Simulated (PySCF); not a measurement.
Gas-phase reaction: 3 SiI4 + 4 SiCl → 6 SiI2 + SiCl4

Method: PySCF energies (xtb for GFN2) plus ideal-gas RRHO corrections (1 bar). † marks an energy on the PBE0/def2-TZVP geometry and frequencies; other levels use their own. Open shells (unrestricted): SiCl (multiplicity 2, electronic degeneracy 4); the rest are closed-shell singlets. GFN2 has no spin-polarisation term. Spin-orbit splitting is ignored; it lowers the true energy and changes the entropy of SiCl. I: scalar-relativistic def2 core potential, no spin-orbit coupling. The harmonic model lacks anharmonicity and excited electronic states, which grow with temperature; levels with a mode under 35 cm⁻¹ are left out. Soft modes under 120 cm⁻¹ make the harmonic entropy rough for SiI4, SiI2.

ΔH° and ΔS° at 298 K: GFN2-xTB -517 kJ, 55 J/K; HF/def2-TZVP† -185 kJ, 63 J/K; PBE0/def2-SVP† -363 kJ, 63 J/K; PBE0/def2-TZVP -343 kJ, 63 J/K; LDA/def2-TZVP† -427 kJ, 63 J/K.

Question: With the heat capacities included, give log10 K (1 bar) at 500, 800, 1400, 1600, 2000 K from GFN2-xTB, HF/def2-TZVP†, PBE0/def2-SVP†, PBE0/def2-TZVP, LDA/def2-TZVP†.

Answer: 
```
T (K)  GFN2-xTB  HF/def2-TZVP†  PBE0/def2-SVP†  PBE0/def2-TZVP  LDA/def2-TZVP†
-----  --------  -------------  --------------  --------------  --------------
500        56.8           22.5            41.1            39.1            47.8
800        36.3           15.0            26.6            25.4            30.9
1400       21.5            9.5            16.1            15.4            18.5
1600       19.0            8.5            14.4            13.7            16.5
2000       15.4            7.2            11.8            11.3            13.5
```
